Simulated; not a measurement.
DFT, PBE, plane waves, the program's default PAW files: Y2C(NO)2, atoms displaced (from the phase in space group 164, mp-546864) (CN2O2Y2), 7 atoms. Basis and mesh were picked for this test and aren't claimed converged.

```yaml
cell: 3.70, 3.70, 8.17 Å; 90, 90, 120°
distance_to_the_nearest_atom: 1.15 to 2.20 Å
task: md
k mesh: 4×4×2
hamiltonian.xc: pbe
kind_of_files: paw
scf.occupations.method: fermi_dirac
scf.occupations.width: 0.05 eV
output.forces: true
md.timestep: 1 fs
md.n_steps: 12
md.ensemble: nve
md.temperature: 1000 K
md.initial_velocities: maxwell_boltzmann
md.seed: 7
binding of workers (--pin): off
k-point pools (--kpoint-pools): 1
memory maximum (--max-ram): 8GiB
accuracy: medium (default)
basis.precision: auto (default)
basis.xc_grid: 2 (default)
scf.mixing.preconditioner: auto (default)
scf.convergence.dr2_threshold: 7e-09 (default)
scf.lower_state_search: light (default)
k-points after symmetry: 20
bands_at_the_start: 31
electrons: 48
plane waves at Γ: 1911
cutoff (eV): 420
FFT grid: 25×25×60
symmetry_operations: 1
```

One run each.

All on 4 threads. Base settings, kept where nothing else is said: scf.eigensolver.kind = auto (default), scf.mixing.algorithm = auto (default) (md.density_extrapolation not set). The settings tried:
- the base settings
- scf.mixing.algorithm = broyden
- md.density_extrapolation = transplant
- scf.mixing.algorithm = anderson
- md.density_extrapolation = second_order
- md.density_extrapolation = none
- scf.eigensolver.kind = davidson

**Question.** Which settings need the fewest SCF iterations (all cycles of the run, searches included), which the most, and do any fail to converge?

**Answer.** Fewest SCF iterations (all cycles of the run, searches included): md.density_extrapolation = second_order (72). Most among those that reach the base run's result: md.density_extrapolation = none (124). All converged.

| setting | SCF iterations (all cycles of the run, searches included) | applications of H to a band | end |
|---|---|---|---|
| md.density_extrapolation = second_order | 72 | 106516 | converged |
| the base settings | 92 | 129597 | converged |
| scf.mixing.algorithm = broyden | 93 | 126717 | converged |
| scf.mixing.algorithm = anderson | 93 | 125743 | converged |
| scf.eigensolver.kind = davidson | 97 | 176991 | converged |
| md.density_extrapolation = transplant | 99 | 136459 | converged |
| md.density_extrapolation = none | 124 | 155353 | converged |

An iteration's cost differs between solvers, so these counts don't give the time.

Keys are those of the program.
